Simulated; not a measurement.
Some atoms of an NVE trajectory of Li (bcc), cell Li128, started from the crystal [in the run: it stayed crystalline; mean temperature 294 K (target 300 K); density 0.55 g/cm³]; time step 1.5 fs, velocity Verlet. Method: PBE (plane waves, PAW). On the run's last frame a denser k-mesh moved the forces by 0.006 eV/Å rms, the static pressure by -0.02 GPa and the free energy by -2 meV/atom, which is about how far such values are converged.

```
atom   mass (u)                 x y z (Å)                       v (Å/fs)                F (eV/Å)
-----  --------  ------------------------  -----------------------------  ----------------------
Li14      6.940   1.65179 5.18500 8.75731   -0.002045 -0.003711 0.004264  0.1457 -0.0750 -0.2557
Li21      6.940   0.02308 7.08089 6.79973    -0.006259 0.002166 0.001571  -0.2748 -0.3276 0.2169
Li37      6.940   2.71614 0.03851 6.34591   0.001834 -0.003841 -0.013069   0.4002 -0.1853 0.1969
Li53      6.940   3.68373 6.58781 6.67381  -0.002276 -0.001619 -0.002127   0.0097 -0.0483 0.2021
Li79      6.940  6.93949 3.12060 10.38050     0.002619 0.009346 0.003484   0.0916 0.1261 -0.0130
Li100     6.940  12.19290 1.83189 5.24356    0.012129 -0.000456 0.001014  -0.1477 -0.1803 0.1369
```

Give their positions one step later.

x' = x + vΔt + FΔt²/(2m), with 1 eV/(Å·u) = 0.0096485 Å/fs².
```
atom               x' y' z' (Å)
-----  ------------------------
Li14    1.64895 5.17932 8.76331
Li21    0.01326 7.08363 6.80242
Li37    2.71951 0.03246 6.32661
Li53    3.68034 6.58531 6.67093
Li79   6.94357 3.13482 10.38571
Li100  12.21086 1.83092 5.24529
```
